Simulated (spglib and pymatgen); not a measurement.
Simulated powder pattern, Fe Kα, λ = 1.93735 Å (kinematic, ideal powder, no thermal factors, no anomalous dispersion; the 14 strongest lines at most, above 1 %, up to 2θ = 90°):

| 2θ (°) | I/Imax (%) |
|---|---|
| 26.64 | 20 |
| 29.73 | 100 |
| 31.11 | 93 |
| 40.43 | 27 |
| 41.41 | 87 |
| 44.58 | 74 |
| 51.88 | 17 |
| 54.50 | 40 |
| 61.74 | 30 |
| 64.88 | 24 |
| 73.28 | 17 |
| 73.70 | 16 |
| 79.30 | 15 |
| 79.95 | 26 |

### Question
Pick the candidate that matches the pattern.
A) CsCrCl3, C2/m (No. 12), a = 12.6486 Å, b = 7.2553 Å, c = 6.2596 Å, α = γ = 90.00°, β = 91.72°
B) Cs2CaCl4, I4/mmm (No. 139), a = b = 5.3916 Å, c = 17.3103 Å, α = β = γ = 90.00°
C) Cs2CrCl4, I4/mmm (No. 139), a = b = 5.1078 Å, c = 16.8204 Å, α = β = γ = 90.00°
D) Cs2MnCl4, I4/mmm (No. 139), a = b = 5.1402 Å, c = 16.9905 Å, α = β = γ = 90.00°

### Answer
C, Cs2CrCl4, I4/mmm (No. 139), a = b = 5.1078 Å, c = 16.8204 Å, α = β = γ = 90.00°

Other candidates: Cs2MnCl4, DFT-relaxed, Materials Project mp-1025252; Cs2CaCl4, DFT-relaxed, Materials Project mp-1025185; CsCrCl3, DFT-relaxed, Materials Project mp-29616.

Coordinates from mp-28497 of the Materials Project (computed, not measured). (spglib and pymatgen; tolerance 0.01 Å.)
